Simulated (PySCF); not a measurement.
Gas-phase reaction: Ge3H8 + 2 H2 → 3 GeH4

Computed with PySCF and rigid-rotor harmonic-oscillator thermochemistry at 1 bar. † marks an energy on the PBE0/def2-TZVP geometry and frequencies. MP2 freezes the core. All species are closed-shell singlets. Ge: all electrons, no relativistic terms. MP2 isn't extrapolated to the basis-set limit; its ΔH°(298 K) is 12.9 kJ in def2-SVP and 44.7 kJ in def2-TZVPP. The harmonic model lacks anharmonicity and excited electronic states, which grow with temperature; levels with a mode under 35 cm⁻¹ are left out. Internal rotation in Ge3H8 is treated as a harmonic vibration of one conformer, which makes the entropy rough.

ΔH° and ΔS° at 298 K: HF/def2-TZVP† -19 kJ, 4 J/K; MP2/def2-SVP† 13 kJ, 4 J/K; MP2/def2-TZVPP† 45 kJ, 4 J/K.

**Question.** With the heat capacities included, give log10 K (1 bar) at 800, 1000, 1400, 1600, 2500 K from HF/def2-TZVP†, MP2/def2-SVP†, MP2/def2-TZVPP†.

**Answer.** 
```json
[
 {"T (K)": "800", "HF/def2-TZVP†": "0.7", "MP2/def2-SVP†": "-1.4", "MP2/def2-TZVPP†": "-3.5"},
 {"T (K)": "1000", "HF/def2-TZVP†": "0.1", "MP2/def2-SVP†": "-1.5", "MP2/def2-TZVPP†": "-3.2"},
 {"T (K)": "1400", "HF/def2-TZVP†": "-0.5", "MP2/def2-SVP†": "-1.7", "MP2/def2-TZVPP†": "-2.9"},
 {"T (K)": "1600", "HF/def2-TZVP†": "-0.7", "MP2/def2-SVP†": "-1.7", "MP2/def2-TZVPP†": "-2.8"},
 {"T (K)": "2500", "HF/def2-TZVP†": "-1.3", "MP2/def2-SVP†": "-2.0", "MP2/def2-TZVPP†": "-2.6"}
]
```
